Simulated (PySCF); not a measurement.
Input for PySCF: R-B3LYP/6-311+G** on CH3NO (SMILES NC=O).

```python
from pyscf import gto, scf, dft, mp
from pyscf.data.elements import chemcore

mol = gto.M(
    atom='''
    N    -0.51249895    0.68986871    3.37457504
    C     0.25854681   -0.17148237    4.07743827
    O     0.22185178   -0.32639910    5.27839220
    H    -1.18208860    1.26085317    3.86451951
    H    -0.42783664    0.76359121    2.37227586
    H     0.94926959   -0.73903941    3.42613958
    ''',
    basis='6-311+g**',
    charge=0, spin=0, verbose=3, max_memory=1800)
mf = dft.RKS(mol, xc='b3lyp')
mf.conv_tol = 1e-8
mf.max_cycle = 100
mf.kernel()
if not mf.converged:
    mf = mf.newton().run(mf.mo_coeff, mf.mo_occ)
```

Task: What total energy does the run end on?

Result: -169.9547 hartree.
